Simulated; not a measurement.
Input (CCSD(T)/aug-cc-pV(D+d)Z):
A basis named .json is the Basis Set Exchange file of that set.

Input for the program:
```yaml
crystal:
  periodic: [false, false, false]
  atoms:
    - {symbol: Si, position_ang: [-0.04102176, -0.02970692, 0.85595167]}
    - {symbol: Cl, position_ang: [-0.03541777, 1.94369848, -0.17002864]}
    - {symbol: Cl, position_ang: [1.70985171, -0.92195320, -0.18584224]}
    - {symbol: Cl, position_ang: [-1.64065132, -0.99728075, -0.34903050]}
basis:
  gaussian:
    orbitals: aug-cc-pV_D+d_Z.json
total_charge: -1
magnetization: {spin_polarized: false}
correlation: {method: ccsd_t, electrons: outside_noble_gas}
output: {forces: true}
```

End of the output:

```
integrals: 0.27 GiB planned
1248 factors; integrals over basis functions are off by at most 3.5e-4 eV
mean field: 0.82 GiB planned
mean field evaluation 1: about -45378.1040 eV, gradient 1.7e1 eV
mean field evaluation 2: about -45378.1583 eV, gradient 1.7e1 eV
mean field evaluation 4: about -45379.1579 eV, gradient 1.6e0 eV
mean field evaluation 8: about -45379.1928 eV, gradient 1.5e-1 eV
mean field evaluation 16: about -45379.1931 eV, gradient 6.6e-7 eV
mean field -45379.19307006 eV, -1667.6545862027 hartree, gradient 6.6e-7 eV, S^2 0.000000; 0 other end points of the search recorded, 0 dependent functions left out
20 core orbitals not correlated
reference -45379.19307006 eV, -1667.6545862027 hartree; 13, 13 occupied and 95, 95 virtual orbitals, 1248 factors
densities: 1.10 GiB planned
second order -15.05654093 eV of doubles, -0.00000000 eV of singles
coupled cluster: 0.65 GiB planned
cycle   1  -15.85352966 eV  change   -8.0e-1 eV  update   9.0e-2
cycle   2  -16.17954651 eV  change   -3.3e-1 eV  update   2.7e-2
cycle   3  -16.24711973 eV  change   -6.8e-2 eV  update   1.3e-2
cycle   4  -16.24284814 eV  change    4.3e-3 eV  update   3.2e-3
cycle   5  -16.24096253 eV  change    1.9e-3 eV  update   1.3e-3
cycle   6  -16.24089072 eV  change    7.2e-5 eV  update   5.1e-4
cycle   7  -16.24095826 eV  change   -6.8e-5 eV  update   2.0e-4
cycle   8  -16.24099106 eV  change   -3.3e-5 eV  update   7.0e-5
cycle   9  -16.24099019 eV  change    8.7e-7 eV  update   2.4e-5
cycle  10  -16.24098170 eV  change    8.5e-6 eV  update   8.2e-6
perturbative correction -0.56616627 eV, -0.0208062266 hartree
the calculation of the forces begins
Total energy: -45396.00021802 eV, -1668.2722374983 hartree
Atom 0 at    -0.041022    -0.029707     0.855952 Å, force    -0.014824    -0.010735     0.309315 eV/Å
Atom 1 at    -0.035418     1.943698    -0.170029 Å, force     0.001851     0.131731    -0.098805 eV/Å
Atom 2 at     1.709852    -0.921953    -0.185842 Å, force     0.117405    -0.058004    -0.099852 eV/Å
Atom 3 at    -1.640651    -0.997281    -0.349031 Å, force    -0.104432    -0.062992    -0.110657 eV/Å
Dipole moment:    -0.001320    -0.000956     0.027533 e Å
```

It need not be the lowest isomer of its formula. Whether it binds its extra electron was not tested at this geometry.
